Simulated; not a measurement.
CH4Si, SMILES `C[SiH]` (charge 0, multiplicity 1).

Cartesian coordinates (Å):
SMILES: C[SiH]
```xyz
6

C     -0.5234    -0.0780    -0.0423
Si     1.2502    -0.7292    -0.2556
H     -1.2895    -0.7940    -0.3395
H     -0.6548     0.8437    -0.6222
H     -0.6905     0.2056     1.0042
H      1.9079     0.5519     0.2554
```
Charge 0, multiplicity 1.

The restricted HF start is unstable towards unrestricted orbitals.

### Question
Give the natural occupations of the active orbitals, the CASSCF energy and the corrected energy for frozen-core fic-MRCISD+Q@CASSCF(12e,12o)/cc-pVTZ // B3LYP-D3(BJ)/def2-TZVP.

### Answer

The natural occupations is 1.99, 1.98, 1.98, 1.98, 1.97, 1.90, 0.10, 0.02, 0.02, 0.02, 0.02, 0.02. The CASSCF energy comes out as -329.2130 Ha and the corrected energy comes out as -329.4230 Ha. The weight of the reference is 0.928.
